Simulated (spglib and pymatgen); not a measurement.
Space group Fd-3m, origin choice 1 (No. 227); a = 10.670 Å, b = 10.670 Å, c = 10.670 Å, α = 90.00°, β = 90.00°, γ = 90.00°

```json
[
 {"atom": "Pr", "site": "16d", "symmetry": ".-3m", "x": "0.6250", "y": "0.6250", "z": "0.6250"},
 {"atom": "Sn", "site": "16c", "symmetry": ".-3m", "x": "0.1250", "y": "0.1250", "z": "0.1250"},
 {"atom": "O", "site": "8b", "symmetry": "-43m", "x": "0.5000", "y": "0.5000", "z": "0.5000"},
 {"atom": "O", "site": "48f", "symmetry": "2.mm", "x": "0.0000", "y": "0.0000", "z": "0.2067"}
]
```

**Question.** Describe the stacking of atomic layers parallel to (001) and the surface mesh of an ideal cut.

**Answer.** Surface mesh 7.545 Å × 7.545 Å, angle 90.0°, area 56.92 Å². The stacking repeats (up to a lateral shift) every 5.335 Å. Layers (atoms within 0.1 Å grouped), per mesh:

```
layer  height (Å)    atoms  formal charge  gap to next (Å)
-----  ----------  -------  -------------  ---------------
1            0.00        O             -2             0.46
2            0.46       O5            -10             0.46
3            0.92        O             -2             0.87
4            1.80  Pr2 Sn2            +14             0.87
5            2.67        O             -2             0.46
6            3.13       O5            -10             0.46
7            3.59        O             -2             0.87
8            4.46  Pr2 Sn2            +14             0.87
```

With formal charges Pr +3, Sn +4, O -2: every repeat unit of whole layers carries a dipole, Tasker type III (polar); the ideal cut needs charge compensation.

The structure is the DFT-relaxed one (GGA, GGA+U or r2SCAN) of Materials Project entry mp-4394. Analysis: spglib and pymatgen, 0.01 Å.
